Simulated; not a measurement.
tellurophene (C4H4Te), singlet, geometry from GFN2-xTB (all electrons, no relativity); WB97X-V/STO-3G.

Input for the program:
Input for the program:
```yaml
crystal:
  periodic: [false, false, false]
  atoms:
    - {symbol: C, position_ang: [0.51514840, -1.96389458, -0.63114858]}
    - {symbol: C, position_ang: [-0.89984360, -1.82959129, -0.60289761]}
    - {symbol: C, position_ang: [-1.40051607, -0.63668794, -0.22155622]}
    - {symbol: Te, position_ang: [0.07551653, 0.74466981, 0.24224604]}
    - {symbol: C, position_ang: [1.24591129, -0.88787232, -0.27439338]}
    - {symbol: H, position_ang: [0.97480673, -2.89421104, -0.92779972]}
    - {symbol: H, position_ang: [-1.53762454, -2.65574482, -0.87763785]}
    - {symbol: H, position_ang: [-2.44786994, -0.40604627, -0.15809830]}
    - {symbol: H, position_ang: [2.31962786, -0.85855104, -0.25328362]}
basis:
  gaussian:
    orbitals: STO-3G
hamiltonian:
  xc: {name: wB97X-V}
```

Output, abridged:

```
Functional definition: wB97X-V
635 factors; integrals over basis functions are off by at most 3.4e-5 eV
179 factors; integrals over basis functions are off by at most 1.7e-6 eV
mean field evaluation 1: about -182365.8240 eV, gradient 1.1e1 eV
mean field evaluation 2: about -182366.2791 eV, gradient 6.6e0 eV
mean field evaluation 4: about -182366.4200 eV, gradient 7.4e-1 eV
mean field evaluation 8: about -182366.3354 eV, gradient 6.1e-3 eV
mean field -182366.33536901 eV, -6701.8392124694 hartree, gradient 1.6e-5 eV, S^2 0.000000; 0 other end points of the search recorded, 0 dependent functions left out
reference -182366.33536789 eV, -6701.8392124282 hartree; 40, 40 occupied and 11, 11 virtual orbitals, 635 factors
Total energy: -182366.33536789 eV, -6701.8392124282 hartree
```
